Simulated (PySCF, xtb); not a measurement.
Si(AsH2)(F)2(Me) (CH₅AsF₂Si), SMILES C[Si](F)(F)[AsH2].

Harmonic wavenumbers (cm⁻¹) from GFN2-xTB (xtb 6.7.1) at its own minimum, in rising order: 62, 83, 108, 123, 177, 195, 235, 388, 655, 676, 726, 779, 803, 839, 848, 1009, 1370, 1466, 1469, 1908, 1914, 3031, 3034, 3034.

Question: What does PBE-D3(BJ)/def2-SVP run with PySCF give at its own minimum? (An estimate is asked for; the answer gives what the named calculation found.)

Answer: 95, 135, 136, 145, 210, 215, 291, 391, 566, 615, 698, 749, 768, 855, 923, 952, 1221, 1372, 1376, 2116, 2132, 2981, 3084, 3091. Paired by order, the mean absolute difference is 65 cm⁻¹ and the zero-point energies are 35.6 and 35.9 kcal/mol.
